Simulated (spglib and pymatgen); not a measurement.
K4MnBr6 structure problem

```
CELL_PARAMETERS angstrom
      6.32539     3.65197     5.20437
     -6.32539     3.65197     5.20437
      0.00000    -7.30393     5.20437
ATOMIC_POSITIONS crystal
  K  0.25000 0.25000 0.25000
  K  0.75000 0.75000 0.75000
  K  0.62832 0.25000 0.87168
  K  0.37168 0.75000 0.12832
  K  0.87168 0.62832 0.25000
  K  0.12832 0.37168 0.75000
  K  0.25000 0.87168 0.62832
  K  0.75000 0.12832 0.37168
  Mn 0.00000 0.00000 0.00000
  Mn 0.50000 0.50000 0.50000
  Br 0.28965 0.06889 0.94254
  Br 0.71035 0.93111 0.05746
  Br 0.94254 0.28965 0.06889
  Br 0.05746 0.71035 0.93111
  Br 0.06889 0.94254 0.28965
  Br 0.93111 0.05746 0.71035
  Br 0.55746 0.43111 0.21035
  Br 0.44254 0.56889 0.78965
  Br 0.43111 0.21035 0.55746
  Br 0.56889 0.78965 0.44254
  Br 0.21035 0.55746 0.43111
  Br 0.78965 0.44254 0.56889
```

Question: Give the reciprocal lattice vectors (with 2π) and the volume of the Brillouin zone.

Answer: rows in 1/Å:
```
 0.4967   0.2867   0.4024
-0.4967   0.2867   0.4024
 0.0000  -0.5735   0.4024
```

Zone volume 0.3439 Å⁻³.

Question: How many irreducible k-points remain of a Γ-centred 6×6×6 mesh, with time reversal?

Answer: 32 of 216.

The structure is the DFT-relaxed one (GGA, GGA+U or r2SCAN) of Materials Project entry mp-29637. Worked out with spglib and pymatgen to 0.01 Å.
